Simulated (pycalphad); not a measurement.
All values are pycalphad results on the COST 507 light-alloy database (1999) (1 atm), not direct measurements. The database dates from 1999; later assessments differ in places, in temperatures and in the compounds included. Diffusion is slow at the low end, where real alloys seldom reach equilibrium.

Q: How does the equilibrium phase assembly of Mg-3.096Zn-20.71Cu (wt.%) change on cooling from 777 °C to 77 °C?

A: 
| T (°C) | phases above | phases below |
|---|---|---|
| 554.1 | liquid | hcp + liquid |
| 475.2 | hcp + liquid | CUMG2 + hcp + liquid |
| 440.4 | CUMG2 + hcp + liquid | CUMG2 + hcp + LAVES_C15 |
Changes were sought between steps of 25 K, so a narrower field can be missed.

Database names, with the compositions (at.%) that they take in these runs: CUMG2: Mg 67 Cu 33; LAVES_C15: Zn 32-36 Mg 33 Cu 30-34.
